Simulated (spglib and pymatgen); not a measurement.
Space group C2/c (No. 15); a = 10.955 Å, b = 10.683 Å, c = 7.498 Å, α = 90.00°, β = 130.27°, γ = 90.00°

| atom | site | symmetry | x | y | z |
|---|---|---|---|---|---|
| Tb | 4e | 2 | 0.0000 | 0.2241 | 0.2500 |
| Tl | 4e | 2 | 0.0000 | 0.2057 | 0.7500 |
| W | 8f | 1 | 0.1951 | 0.4948 | 0.2186 |
| O | 8f | 1 | 0.3129 | 0.0668 | 0.0592 |
| O | 8f | 1 | 0.2802 | 0.3434 | 0.3751 |
| O | 8f | 1 | 0.0203 | 0.3904 | 0.4675 |
| O | 8f | 1 | 0.1309 | 0.0855 | 0.1898 |

Task: Generate every atomic position in the conventional cell.

Result: 48 atoms, in fractional coordinates:

| atom | x | y | z |
|---|---|---|---|
| Tb | 0.0000 | 0.2241 | 0.2500 |
| Tb | 0.0000 | 0.7759 | 0.7500 |
| Tb | 0.5000 | 0.2759 | 0.7500 |
| Tb | 0.5000 | 0.7241 | 0.2500 |
| Tl | 0.0000 | 0.2057 | 0.7500 |
| Tl | 0.0000 | 0.7943 | 0.2500 |
| Tl | 0.5000 | 0.2943 | 0.2500 |
| Tl | 0.5000 | 0.7057 | 0.7500 |
| W | 0.1951 | 0.4948 | 0.2186 |
| W | 0.1951 | 0.5052 | 0.7186 |
| W | 0.3049 | 0.0052 | 0.7814 |
| W | 0.3049 | 0.9948 | 0.2814 |
| W | 0.6951 | 0.0052 | 0.7186 |
| W | 0.6951 | 0.9948 | 0.2186 |
| W | 0.8049 | 0.4948 | 0.2814 |
| W | 0.8049 | 0.5052 | 0.7814 |
| O | 0.1871 | 0.4332 | 0.9408 |
| O | 0.1871 | 0.5668 | 0.4408 |
| O | 0.3129 | 0.0668 | 0.0592 |
| O | 0.3129 | 0.9332 | 0.5592 |
| O | 0.6871 | 0.0668 | 0.4408 |
| O | 0.6871 | 0.9332 | 0.9408 |
| O | 0.8129 | 0.4332 | 0.5592 |
| O | 0.8129 | 0.5668 | 0.0592 |
| O | 0.2198 | 0.1566 | 0.6249 |
| O | 0.2198 | 0.8434 | 0.1249 |
| O | 0.2802 | 0.3434 | 0.3751 |
| O | 0.2802 | 0.6566 | 0.8751 |
| O | 0.7198 | 0.3434 | 0.1249 |
| O | 0.7198 | 0.6566 | 0.6249 |
| O | 0.7802 | 0.1566 | 0.8751 |
| O | 0.7802 | 0.8434 | 0.3751 |
| O | 0.0203 | 0.3904 | 0.4675 |
| O | 0.0203 | 0.6096 | 0.9675 |
| O | 0.4797 | 0.1096 | 0.5325 |
| O | 0.4797 | 0.8904 | 0.0325 |
| O | 0.5203 | 0.1096 | 0.9675 |
| O | 0.5203 | 0.8904 | 0.4675 |
| O | 0.9797 | 0.3904 | 0.0325 |
| O | 0.9797 | 0.6096 | 0.5325 |
| O | 0.1309 | 0.0855 | 0.1898 |
| O | 0.1309 | 0.9145 | 0.6898 |
| O | 0.3691 | 0.4145 | 0.8102 |
| O | 0.3691 | 0.5855 | 0.3102 |
| O | 0.6309 | 0.4145 | 0.6898 |
| O | 0.6309 | 0.5855 | 0.1898 |
| O | 0.8691 | 0.0855 | 0.3102 |
| O | 0.8691 | 0.9145 | 0.8102 |

Structure: Materials Project mp-1208360, relaxed with DFT. (spglib and pymatgen; tolerance 0.01 Å.)
